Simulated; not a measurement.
# 1T-CaClI monolayer in a perpendicular field, part 2 of 2

What dipole does a perpendicular field induce in the 1T-CaClI monolayer, and does the gap follow? A positive field points along +c.

Plane-wave DFT, PBE-D3(BJ), built-in PAW (set soft_1); PAW set soft_1.

So far, gap on the k-mesh (eV): step 2 (relaxing the slab) 3.88.

## (3) Atoms held, field 0

A sawtooth potential applies the field, turning back in the middle of the vacuum. With the dipole correction the typed value is the field outside the slab. The induced dipole is small, so the SCF threshold is tight.

The cell differs from the one that the last finished run ended in (c 37.398 → 21.198 Å).

Contents of input.yaml:

```yaml
crystal:
  lattice:
    - [4.254267634, 0.0, 0.0]
    - [-2.127133817, 3.6843038455, 0.0]
    - [0.0, 0.0, 21.1977257489]
  atoms:
    - { symbol: I, position: [0.6666666667, 0.3333333333, 0.4245738485] }
    - { symbol: Ca, position: [0.0, 0.0, 0.5139054751] }
    - { symbol: Cl, position: [0.3333333333, 0.6666666667, 0.5754261515] }
kpoints:
  mp_grid: { grid: [12, 12, 1] }
  band_path:
    path: [[0, 0, 0], [0.5, 0, 0], [0.33333333, 0.33333333, 0], [0, 0, 0]]
    npoints: 16
hamiltonian:
  xc: pbe
  dispersion: d3bj
  pseudopotentials: { kind: paw, paw: { folder: soft_1 } }
scf:
  occupations: { method: fermi_dirac, width: 0.02585 }
  convergence: { dr2_threshold: 1.0e-10 }
efield:
  axis: 3
  dipole_correction: true
  ramp_position: 0.97
  ramp_width: 0.06
  amplitude: 0
output:
  dos: { projected: true, e_range: [-6, 5] }
  write_potential: true
  write_density: true
  volumetric_format: npy
  elf: true
```

Started as:

```
$ dft run input.yaml --threads 2 --pin off --max-ram 3072MiB --backend cpu --events-out ev --progress --plain --runs-dir out
```

Numbers of over 12 decimals in the logs are rounded to 6 here.

Log:

```text
[...]
Crystal: 3 atoms, lattice volume = 332.253 Å³
Basis set: ecut = 420 eV, 6449 PW (Γ)
Bands: 21, of which v1, the nominal top of the filled ones, is band 17 counted from 1 (16 counted from 0)
Symmetry: 6 space group operations
[...]
k-points: 19 of 144 (time reversal used)
[...]
SCF iter   1: F=—  HF=-10416.096540 eV  |F-HF|=—  |Δ(HF+E_count)|=         —  Δρ=1.12e-2  dr2=8.41e-1  ethr=2.44e-3  p=0.000 e·Å  D=2.34e-7 V/Å  ΔV_dip=-0.00 eV  dr2_dipole=5.59e-4  V_vac-E_F(+/−)=5.54/5.54 eV  ⟨swp⟩=1.0  Hψ=4203  notcnv=0
efield: sawtooth ramp at fractional position 0.9700 (set: `efield.ramp_position`, or a place that a band, a saddle search or an elastic batch's reference lends), width 0.0600; the density the first Hamiltonian is built on has a dipole p = 0.000 e·Å; the dipole correction subtracts the counter field D = 2.34e-7 V/Å, which shifts the + side's vacuum level by -0.00 eV against the − side's; the planar-averaged density in the ramp window peaks in size at 2.0e-6 e/Å³
[...]
SCF iter   2: F=—  HF=-10415.912437 eV  |F-HF|=—  |Δ(HF+E_count)|=   1.84e-1  Δρ=4.88e-3  dr2=1.10e-1  ethr=2.44e-3  p=-0.011 e·Å  D=-5.77e-3 V/Å  ΔV_dip=0.12 eV  dr2_dipole=5.80e-3  V_vac-E_F(+/−)=4.96/4.84 eV  ⟨swp⟩=2.9  Hψ=634  notcnv=0
[...]
SCF iter  11: F=-10415.932323 eV  HF=-10415.932323 eV  |F-HF|=1.82e-11  |Δ(HF+E_count)|=  1.35e-10  Δρ=5.81e-8  dr2=1.30e-11  ethr=1.00e-12  p=0.037 e·Å  D=2.03e-2 V/Å  ΔV_dip=-0.43 eV  dr2_dipole=1.73e-13  V_vac-E_F(+/−)=4.25/4.68 eV  ⟨swp⟩=4.7  Hψ=1290  notcnv=0
SCF 1 converged in 11 iterations: F = -10415.932323 eV  dr2 = 1.30e-11
[...]
NSCF: frozen V_eff on 49 k-points
efield: sawtooth ramp at fractional position 0.9700 (kept from the solve that this one continues, or follows in the run), width 0.0600; the density the first Hamiltonian is built on has a dipole p = 0.037 e·Å; the dipole correction subtracts the counter field D = 2.03e-2 V/Å, which shifts the + side's vacuum level by -0.43 eV against the − side's; the planar-averaged density in the ramp window peaks in size at 1.9e-6 e/Å³
[...]
SCF converged after 11 iterations
Free energy (F): -10415.932323 eV
[...]
Internal energy: -10415.932323 eV  (E = F + TS)
E sigma→0 (E₀):  -10415.932323 eV
Fermi energy:    -1.329778 eV
Dipole field:    D = 0.020257 V/Å  (p = 0.037195 e·Å, saw-weighted, corrected)
Work function:   Φ+ = 4.2463 eV   Φ− = 4.6757 eV
Levels:          The Fermi level and band energies are counted from a zero that moves with the ramp; work functions are not
[...]
--- Band table (eV; the first three rows and the last of 19) ---
  k-point 0: bands = [... 13 lower, -5.7779, -4.3292, -3.2648, -3.2648, 1.1123, 1.3759, 1.3759, 1.5311]
  k-point 1: bands = [... 13 lower, -5.7804, -4.3040, -3.4582, -3.3088, 1.1894, 1.3551, 1.4506, 1.6351]
  k-point 2: bands = [... 13 lower, -5.7877, -4.2803, -3.8886, -3.4225, 1.0820, 1.5743, 1.6466, 1.8082]
  k-point 18: bands = [... 13 lower, -5.7900, -4.7373, -4.7216, -4.2314, 1.5216, 1.6882, 1.9761, 2.6140]
```

The job ended after 16 s (2 threads of Arm Neoverse V1, shared host; peak memory 0.55 GiB).

Numbers from this step:

```yaml
dipole_along_the_normal: 0.03720 e·Å
gap_along_the_path: 3.880 eV
smallest_direct_gap_along_the_path: 4.377 eV
step_between_the_vacuum_levels: -0.4294 eV
ionisation_energy_upper_face: 6.181 eV
electron_affinity_upper_face: 2.301 eV
ionisation_energy_lower_face: 6.611 eV
gap_the_smaller_of_path_and_mesh: 3.880 eV
```

Running mean over a fixed 2.5 Å (it still follows the layers) of the planar mean; the ramp of the sawtooth is left out. Table of electron's electrostatic potential energy less the Fermi level by z:

z (Å), electron's electrostatic potential energy less the Fermi level (eV) and a bar from the least value:
```
      3.0       4.68 ##############################
      3.5       4.68 ##############################
      4.0       4.68 ##############################
      4.5       4.68 ##############################
      5.0       4.67 ##############################
      5.5       4.67 ##############################
      6.0       4.64 ##############################
      6.5       4.51 ##############################
      7.0       3.91 ############################
      7.5       2.28 #######################
      8.0       0.35 #################
      8.5      -1.53 ###########
      9.0      -2.82 #######
      9.5      -4.21 ###
     10.0      -4.98 #
     10.5      -5.04 
     11.0      -5.05 
     11.5      -5.15 
     12.0      -3.74 ####
     12.5      -1.53 ###########
     13.0       0.37 #################
     13.5       2.20 ######################
     14.0       3.63 ###########################
     14.5       4.13 ############################
     15.0       4.22 #############################
     15.5       4.24 #############################
     16.0       4.25 #############################
     16.5       4.25 #############################
     17.0       4.25 #############################
     17.5       4.25 #############################
     18.0       4.25 #############################
```

The density of states has structure finer than the step of the table below, so its rows give means over 0.25 eV, whole bins alone (the curve runs from -6 to 2.55 eV). Peaks (eV: height): -5.040: 11.2, -4.810: 8.78, -4.570: 21.3, -4.510: 36.3, -3.550: 9.34, -2.970: 7.31, -2.880: 16.8.

The density of states by energy, zero at the Fermi level of the run, which the smearing sets inside the gap; means over each step:

energy (eV), density of states (states/eV a cell) and a bar:
```
    -5.50        0.0 
    -5.25        1.7 ####
    -5.00        4.8 ###########
    -4.75        4.3 ##########
    -4.50       13.0 ##############################
    -4.25        0.0 
    -4.00        0.0 
    -3.75        1.8 ####
    -3.50        3.7 #########
    -3.25        1.5 ###
    -3.00        4.7 ###########
    -2.75        5.2 ############
    -2.50        3.2 #######
    -2.25        2.0 #####
    -2.00        1.1 ##
    -1.75        0.0 
    -1.50        0.0 
    -1.25        0.0 
    -1.00        0.0 
    -0.75        0.0 
    -0.50        0.0 
    -0.25        0.0 
     0.00        0.0 
     0.25        0.0 
     0.50        0.0 
     0.75        0.0 
     1.00        0.0 
     1.25        0.0 
     1.50        0.0 
     1.75        0.0 
     2.00        1.4 ###
     2.25        2.8 ######
```

Projected DOS per atom over height of the atomic layer and energy from the Fermi level. Layers: I Ca Cl from below.

Ten even steps from '_' (0.0 states/eV) to '@' (9.0 states/eV), each cell a mean:
```
______
______
______
______
______
______
______
______
______
______
______
______
::____
==____
--____
::____
______
______
____@@
____--
______
______
```
Columns: height of the atomic layer (Å) from 9 to 12.2 (not evenly spaced); rows upwards: energy from the Fermi level (eV) from -5.96 to 2.5.

Electronic bands along the path, in eV, zero at the Fermi level of the run, which the smearing sets inside the gap:

```
  point  band 14  band 15  band 16  band 17  band 18  band 19  band 20  band 21
      Γ    -4.45    -3.00    -1.94    -1.94     2.44     2.71     2.71     2.86
halfway    -4.47    -3.16    -2.82    -2.23     2.24     3.08     3.23     3.39
      M    -4.49    -3.74    -2.90    -2.48     1.94     3.53     3.76     4.16
halfway    -4.50    -3.66    -2.93    -2.84     2.33     3.30     3.55     3.96
      K    -4.46    -3.41    -3.39    -2.90     2.85     3.02     3.31     3.94
halfway    -4.51    -3.27    -2.83    -2.45     2.47     2.83     3.39     3.59
      Γ    -4.45    -3.00    -1.94    -1.94     2.44     2.71     2.71     2.86
```

Electrostatic potential energy in the ca plane at fractional y = 0.000, with atoms of Ca within 0.2 Å of it. With pseudopotentials it is smooth inside the atoms' cores, unlike the true potential.

Values in eV, 6 rows by 16 columns, each cell a mean:
```
  3   3   3   3   3   2  -8 -24 -13   0   3   3   3   3   3   3
  3   3   3   3   3   1  -2  -8  -3   1   3   3   3   3   3   3
  3   3   3   3   2  -3  -1   0   0   1   3   3   3   3   3   3
  3   3   3   3   2  -2  -1  -1   0   2   3   3   3   3   3   3
  3   3   3   3   3   1  -3 -13  -5   1   3   3   3   3   3   3
  3   3   3   3   3   2 -10 -25 -15   0   2   3   3   3   3   3
```
Columns run along c (16.0 Å, from fractional 0.17 to 0.92 of the cell; values clipped at the 3rd and 97th percentile), rows up along a (4.3 Å). Atoms in or near the plane, at fractional coordinates: Ca at (0.51, 0.00).

Valence density in the ca plane at fractional y = 0.000, with atoms of Ca within 0.2 Å of it. It is the smooth field of the valence electrons, not physical close to the nuclei.

Values in e/Å³, 6 rows by 16 columns, each cell a mean:
```
0.0 0.0 0.0 0.0 0.0 0.0 0.0 0.1 1.4 2.9 0.1 0.0 0.0 0.0 0.0 0.0
0.0 0.0 0.0 0.0 0.0 0.0 0.1 0.1 0.2 0.2 0.1 0.0 0.0 0.0 0.0 0.0
0.0 0.0 0.0 0.0 0.0 0.0 0.1 0.3 0.1 0.1 0.2 0.1 0.0 0.0 0.0 0.0
0.0 0.0 0.0 0.0 0.0 0.0 0.1 0.2 0.1 0.1 0.2 0.0 0.0 0.0 0.0 0.0
0.0 0.0 0.0 0.0 0.0 0.0 0.0 0.1 0.3 0.5 0.1 0.0 0.0 0.0 0.0 0.0
0.0 0.0 0.0 0.0 0.0 0.0 0.0 0.0 1.9 3.9 0.1 0.0 0.0 0.0 0.0 0.0
```
Columns run along c (16.0 Å, from fractional 0.09 to 0.85 of the cell), rows up along a (4.3 Å). Atoms in or near the plane, at fractional coordinates: Ca at (0.51, 0.00).

ELF in the ca plane at fractional y = 0.000, with atoms of Ca within 0.2 Å of it. It is the smooth field of the valence electrons, not physical close to the nuclei.

Ten even steps from '0' (0.00) to '9' (0.85), each cell a mean:
```
00000000000000000069999500000000000000000000
00000000000001121027996100000000000000000000
00000000000124566311220123210000000000000000
00000000001357888741002566531000000000000000
00000000012578888862015788642100000000000000
00000000013578888873115888752100000000000000
00000000002468888862014677642000000000000000
00000000001246787620000245421000000000000000
00000000000012344114663001100000000000000000
00000000000000010049999300000000000000000000
00000000000000000079999600000000000000000000
```
Columns run along c (16.0 Å, from fractional 0.17 to 0.92 of the cell), rows up along a (4.3 Å). Atoms in or near the plane, at fractional coordinates: Ca at (0.51, 0.00).

The gap is 3.88 eV, with the valence edge 6.18 eV and the conduction edge 2.30 eV under the upper vacuum level. Spin-orbit coupling, left out in this run, matters for the bands of elements this heavy.

## (4) Single point, field 0.1 V/Å

input.yaml: that of step 3 with these lines changed.

```diff
@@ -24,7 +24,6 @@
   dipole_correction: true
-  ramp_position: 0.97
-  ramp_width: 0.06
-  amplitude: 0
+  ramp_position: 0.9292
+  ramp_width: 0.1415
+  amplitude: 0.1
 output:
-  dos: { projected: true, e_range: [-6, 5] }
   write_potential: true
@@ -32,2 +31 @@
   volumetric_format: npy
-  elf: true
```

Log:

```text
[...]
Crystal: 3 atoms, lattice volume = 332.253 Å³
Basis set: ecut = 420 eV, 6449 PW (Γ)
Bands: 21, of which v1, the nominal top of the filled ones, is band 17 counted from 1 (16 counted from 0)
Symmetry: 6 space group operations
[...]
k-points: 19 of 144 (time reversal used)
[...]
--- Band table (eV; the first three rows and the last of 19) ---
  k-point 0: bands = [... 13 lower, -5.7584, -4.3664, -3.3117, -3.3117, 1.1364, 1.3617, 1.3617, 1.5048]
  k-point 1: bands = [... 13 lower, -5.7608, -4.3417, -3.5050, -3.3559, 1.1954, 1.3639, 1.4364, 1.6134]
  k-point 2: bands = [... 13 lower, -5.7675, -4.3220, -3.9331, -3.4700, 1.0685, 1.5960, 1.6323, 1.8092]
  k-point 18: bands = [... 13 lower, -5.7769, -4.7832, -4.7583, -4.2823, 1.5085, 1.6826, 1.9552, 2.5918]
[key lines of the parts left out:]
SCF converged after 11 iterations
Free energy (F): -10415.937958 eV
Fermi energy:    -1.360226 eV
Dipole field:    D = 0.041115 V/Å  (p = 0.075493 e·Å, saw-weighted, corrected)
```

Run time: 16 s. Hardware: 2 threads; peak memory 0.5 GiB.

The dipole is 0.0755 e·Å, 0.0383 e·Å from its value without field, and the gap 3.913 eV.

## (5) Single point, field -0.1 V/Å

input.yaml: that of step 4 with these lines changed.

```diff
@@ -26,3 +26,3 @@
   ramp_width: 0.1415
-  amplitude: 0.1
+  amplitude: -0.1
 output:
```

Log:

```text
[...]
Crystal: 3 atoms, lattice volume = 332.253 Å³
Basis set: ecut = 420 eV, 6449 PW (Γ)
Bands: 21, of which v1, the nominal top of the filled ones, is band 17 counted from 1 (16 counted from 0)
Symmetry: 6 space group operations
[...]
k-points: 19 of 144 (time reversal used)
[...]
--- Band table (eV; the first three rows and the last of 19) ---
  k-point 0: bands = [... 13 lower, -5.7984, -4.2922, -3.2187, -3.2187, 1.0750, 1.3894, 1.3894, 1.5534]
  k-point 1: bands = [... 13 lower, -5.8010, -4.2664, -3.4122, -3.2626, 1.1675, 1.3474, 1.4641, 1.6526]
  k-point 2: bands = [... 13 lower, -5.8087, -4.2390, -3.8446, -3.3760, 1.0933, 1.5343, 1.6601, 1.8096]
  k-point 18: bands = [... 13 lower, -5.8053, -4.6919, -4.6844, -4.1814, 1.5337, 1.6925, 1.9959, 2.6351]
[key lines of the parts left out:]
SCF converged after 11 iterations
Free energy (F): -10415.930518 eV
Fermi energy:    -1.300329 eV
Dipole field:    D = -0.000595 V/Å  (p = -0.001093 e·Å, saw-weighted, corrected)
```

Elapsed: 16 s, on 2 threads; peak memory 0.51 GiB; 31 s of CPU time.

The dipole is -0.00109 e·Å, -0.0383 e·Å from its value without field, and the gap 3.847 eV.

## (6) Response, atoms held

This step: plane-wave DFT, PBE-D3(BJ), built-in PAW (set soft_1); response to a field along the normal, atoms held; PAW set soft_1.

The dipoles give the slope, and the difference of two potentials shows where the field is screened.

Numbers from this step:

| Item | Value |
| --- | --- |
| equivalent conductor thickness p/(ε₀AE) | 4.421 Å |
| distance between the outer atoms | 3.198 Å |

Dipole of the cell against applied field:

```
applied field (V/Å)  dipole of the cell (e·Å)
            -0.1000                  -0.00109
             0.0000                    0.0372
             0.1000                    0.0755
```

Local field over the applied field, running mean. From the potentials at -0.1 and 0.1 V/Å; running mean over 2.5 Å. The local field over applied field by z:

```
z (Å)  local field over applied field
  4.5                           0.999
  5.0                           0.996
  5.5                           0.988
  6.0                           0.964
  6.5                           0.904
  7.0                           0.788
  7.5                           0.630
  8.0                           0.456
  8.5                           0.296
  9.0                           0.191
  9.5                           0.168
 10.0                           0.195
 10.5                           0.233
 11.0                           0.268
 11.5                           0.299
 12.0                           0.345
 12.5                           0.434
 13.0                           0.563
 13.5                           0.706
 14.0                           0.839
 14.5                           0.932
 15.0                           0.976
 15.5                           0.992
 16.0                           0.998
 16.5                           0.999
 17.0                           1.000
```

Electrons, planar mean, per unit field. The induced electron density by z:

```
z (Å)  induced electron density (e/Å³ per V/Å)
 4.12                                   1.7e-6
 4.56                                   5.2e-6
 5.01                                   1.6e-5
 5.45                                   4.6e-5
 5.89                                   1.3e-4
 6.33                                   3.4e-4
 6.77                                   8.3e-4
 7.21                                  0.00182
 7.65                                  0.00316
 8.10                                  0.00319
 8.54                                  0.00147
 8.98                                   6.8e-4
 9.42                                  -2.1e-4
 9.86                                 -0.00140
10.30                                 -0.00160
10.89                                   1.6e-4
11.33                                   7.9e-4
11.78                                   2.0e-4
12.22                                  -6.3e-4
12.66                                 -0.00204
13.10                                 -0.00313
13.54                                 -0.00207
13.98                                  -9.5e-4
14.43                                  -3.8e-4
14.87                                  -1.4e-4
15.31                                  -4.7e-5
15.75                                  -1.5e-5
16.19                                  -4.8e-6
16.63                                  -1.5e-6
17.08                                  -4.6e-7
```

The smaller of the gaps on the path and on the k-mesh, counted as 0 under 0.03 eV; in a wide-gap layer a fall can come from a state in the tilted vacuum. Gap against applied field:

```
applied field (V/Å)  gap (eV)
            -0.1000      3.85
             0.0000      3.88
             0.1000      3.91
```

By hand: between -0.1 and 0.1 V/Å the dipole changes by 0.07659 e·Å, a slope of 0.3829 e·Å²/V. A perfect conductor of thickness t has p = ε₀AEt, so t = 180.95 × 0.3829 / 15.674 = 4.42 Å (e/ε₀ = 180.95 V·Å, A in Å²).

The induced dipole is that of a conductor 4.42 Å thick.

## (7) What came out

```
gap without field                          : 3.88 eV
ionisation energy, upper face              : 6.18 eV
electron affinity, upper face              : 2.30 eV
step between the vacuum levels             : -0.429 eV
equivalent conductor thickness, atoms held : 4.42 Å
```

**Reading.** The induced dipole equals that of a perfect conductor 4.42 Å thick, while the outer atoms lie 3.20 Å apart; an out-of-plane ε follows only once a thickness t is chosen, by 1 − 1/ε = 4.42 Å / t. The two faces differ: the vacuum level above lies 0.43 eV lower than the one below. The gap goes from 3.88 eV to 3.85 eV at -0.1 V/Å. Semilocal functionals give gaps that are too small, and excitons are not included. Spin-orbit coupling is left out, which matters for the bands of elements this heavy.

[Logs are printed without paths, hosts, clocks, repeated set-up lines and the standing remarks that a program may print on its own settings, such as how far it seeks lower states.]

[Hosts, paths, dates, database ids (printed as entryN), source tags and the programs' standing remarks are cut or masked in the printed files.]

[Maps of the electrostatic potential energy from the program leave out the sawtooth potential of an applied field or a dipole correction, so their vacuum need not be flat; planar profiles and work functions include it.]

[The density of states shown here was stored with 400 of the rows of the run's finer table, so its peaks can read low, often by over a quarter, or be missed, and its means over a window can be off by a tenth or more.]
